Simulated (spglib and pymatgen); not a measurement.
## TiNi in P-1

Space group P-1 (No. 2); a = 2.7399 Å, b = 4.6904 Å, c = 12.7930 Å, α = 89.99°, β = 89.91°, γ = 85.04°

| atom | site | symmetry | x | y | z |
|---|---|---|---|---|---|
| Ti | 2i | 1 | 0.4221 | 0.7973 | 0.0824 |
| Ti | 2i | 1 | 0.5210 | 0.2242 | 0.2512 |
| Ti | 2i | 1 | 0.5937 | 0.1949 | 0.5851 |
| Ni | 2i | 1 | 0.9928 | 0.3272 | 0.0848 |
| Ni | 2i | 1 | 0.0116 | 0.6661 | 0.5823 |
| Ni | 2i | 1 | 0.0538 | 0.3107 | 0.7524 |

**Question.** Describe the stacking of atomic layers parallel to (001) and the surface mesh of an ideal cut.

**Answer.** Surface mesh 2.740 Å × 4.690 Å, angle 95.0°, area 12.80 Å². The stacking repeats (up to a lateral shift) every 12.793 Å. Layers (atoms within 0.1 Å grouped), per mesh:

```
layer  height (Å)  atoms  gap to next (Å)
-----  ----------  -----  ---------------
1            0.02  Ti Ni             2.12
2            2.14  Ni Ti             2.14
3            4.27  Ti Ni             2.14
4            6.41  Ni Ti             2.14
5            8.55  Ti Ni             2.12
6           10.67  Ni Ti             2.14
```

Structure: Materials Project mp-640189, relaxed with DFT. By spglib and pymatgen, symprec 0.01 Å.
